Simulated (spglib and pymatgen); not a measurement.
Ta$_{2}$PbO$_{6}$ in Pnma

Space group Pnma (No. 62); a = 11.0750 Å, b = 7.6619 Å, c = 5.7060 Å, α = β = γ = 90.00°

```tsv
atom	site	symmetry	x	y	z
Ta	8d	1	0.1433	0.0034	0.9648
Pb	4c	.m.	0.0356	0.7500	0.4654
O	8d	1	0.0229	0.0344	0.2146
O	4c	.m.	0.1317	0.2500	0.8663
O	4c	.m.	0.1469	0.7500	0.0285
O	8d	1	0.2845	0.0469	0.1481
```

Q: List all atoms of the conventional cell.

A: 36 atoms, in fractional coordinates:

```json
[
 {"atom": "Ta", "x": "0.1433", "y": "0.0034", "z": "0.9648"},
 {"atom": "Ta", "x": "0.1433", "y": "0.4966", "z": "0.9648"},
 {"atom": "Ta", "x": "0.3567", "y": "0.5034", "z": "0.4648"},
 {"atom": "Ta", "x": "0.3567", "y": "0.9966", "z": "0.4648"},
 {"atom": "Ta", "x": "0.6433", "y": "0.0034", "z": "0.5352"},
 {"atom": "Ta", "x": "0.6433", "y": "0.4966", "z": "0.5352"},
 {"atom": "Ta", "x": "0.8567", "y": "0.5034", "z": "0.0352"},
 {"atom": "Ta", "x": "0.8567", "y": "0.9966", "z": "0.0352"},
 {"atom": "Pb", "x": "0.0356", "y": "0.7500", "z": "0.4654"},
 {"atom": "Pb", "x": "0.4644", "y": "0.2500", "z": "0.9654"},
 {"atom": "Pb", "x": "0.5356", "y": "0.7500", "z": "0.0346"},
 {"atom": "Pb", "x": "0.9644", "y": "0.2500", "z": "0.5346"},
 {"atom": "O", "x": "0.0229", "y": "0.0344", "z": "0.2146"},
 {"atom": "O", "x": "0.0229", "y": "0.4656", "z": "0.2146"},
 {"atom": "O", "x": "0.4771", "y": "0.5344", "z": "0.7146"},
 {"atom": "O", "x": "0.4771", "y": "0.9656", "z": "0.7146"},
 {"atom": "O", "x": "0.5229", "y": "0.0344", "z": "0.2854"},
 {"atom": "O", "x": "0.5229", "y": "0.4656", "z": "0.2854"},
 {"atom": "O", "x": "0.9771", "y": "0.5344", "z": "0.7854"},
 {"atom": "O", "x": "0.9771", "y": "0.9656", "z": "0.7854"},
 {"atom": "O", "x": "0.1317", "y": "0.2500", "z": "0.8663"},
 {"atom": "O", "x": "0.3683", "y": "0.7500", "z": "0.3663"},
 {"atom": "O", "x": "0.6317", "y": "0.2500", "z": "0.6337"},
 {"atom": "O", "x": "0.8683", "y": "0.7500", "z": "0.1337"},
 {"atom": "O", "x": "0.1469", "y": "0.7500", "z": "0.0285"},
 {"atom": "O", "x": "0.3531", "y": "0.2500", "z": "0.5285"},
 {"atom": "O", "x": "0.6469", "y": "0.7500", "z": "0.4715"},
 {"atom": "O", "x": "0.8531", "y": "0.2500", "z": "0.9715"},
 {"atom": "O", "x": "0.2155", "y": "0.5469", "z": "0.6481"},
 {"atom": "O", "x": "0.2155", "y": "0.9531", "z": "0.6481"},
 {"atom": "O", "x": "0.2845", "y": "0.0469", "z": "0.1481"},
 {"atom": "O", "x": "0.2845", "y": "0.4531", "z": "0.1481"},
 {"atom": "O", "x": "0.7155", "y": "0.5469", "z": "0.8519"},
 {"atom": "O", "x": "0.7155", "y": "0.9531", "z": "0.8519"},
 {"atom": "O", "x": "0.7845", "y": "0.0469", "z": "0.3519"},
 {"atom": "O", "x": "0.7845", "y": "0.4531", "z": "0.3519"}
]
```

Coordinates from mp-771957 of the Materials Project (computed, not measured). Analysis: spglib and pymatgen, 0.01 Å.
